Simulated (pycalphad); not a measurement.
Source of the numbers: pycalphad with the COST 507 light-alloy database (1999); pressure 1 atm. These are 1990s assessments: newer ones move some temperatures and phases.

Molar enthalpy of Al-0.59Zn-1.87Sn (at.%) in equilibrium (SER reference):

| T (K) | H (kJ/mol) | phases |
|---|---|---|
| 1100 | 34.49 | LIQUID |
| 1060 | 33.22 | LIQUID |
| 1020 | 31.96 | LIQUID |
| 980 | 30.69 | LIQUID |
| 940 | 29.42 | LIQUID |
| 920 | 28.79 | LIQUID |
| 900 | 20.80 | FCC_A1 + LIQUID |
| 860 | 16.77 | FCC_A1 + LIQUID |
| 820 | 14.98 | FCC_A1 + LIQUID |
| 780 | 13.64 | FCC_A1 + LIQUID |
| 740 | 12.38 | FCC_A1 + LIQUID |
| 700 | 11.15 | FCC_A1 + LIQUID |
| 660 | 9.96 | FCC_A1 + LIQUID |
| 620 | 8.79 | FCC_A1 + LIQUID |
| 580 | 7.65 | FCC_A1 + LIQUID |
| 540 | 6.53 | FCC_A1 + LIQUID |
| 500 | 5.43 | FCC_A1 + LIQUID |
| 480 | 4.75 | FCC_A1 + BCT_A5 |
| 460 | 4.22 | FCC_A1 + BCT_A5 |
| 420 | 3.16 | FCC_A1 + BCT_A5 |
| 380 | 2.13 | FCC_A1 + BCT_A5 |

Cooling from 920 K to 480 K, across the freezing range, releases 24.0 kJ/mol, or 831 J/g. The slope is 32 J/(mol K) in the liquid and 27 J/(mol K) just below the solidus, where it includes any heat of precipitation. Liquidus 920 K, solidus 498 K. Changes were sought between steps of 20 K, so a narrower field can be missed.

FCC_A1 is fcc; BCT_A5 is bct (Sn).
